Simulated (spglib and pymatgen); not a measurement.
Nb$_{6}$Co$_{16}$Si$_{7}$: cubic, a = 11.1091 Å, b = 11.1091 Å, c = 11.1091 Å, α = 90.00°, β = 90.00°, γ = 90.00°.

Problem. Give the spacings of the planes (-1 3 1) and (2 2 -1) and the angle between them.

Solution. d(-1 3 1) = 3.350 Å, d(2 2 -1) = 3.703 Å, angle between normals 72.5°; both lie in the zone [-5 1 -8].

Problem. Compute d for (2 1 -2) and (3 -2 3) and their interplanar angle.

Solution. d(2 1 -2) = 3.703 Å, d(3 -2 3) = 2.368 Å, angle between normals 98.2°; both lie in the zone [-1 -12 -7].

Problem. Give the spacings of the planes (-2 2 1) and (1 -2 3) and the angle between them.

Solution. d(-2 2 1) = 3.703 Å, d(1 -2 3) = 2.969 Å, angle between normals 105.5°; both lie in the zone [872].

Coordinates from mp-541938 of the Materials Project (computed, not measured). (spglib and pymatgen; tolerance 0.01 Å.)
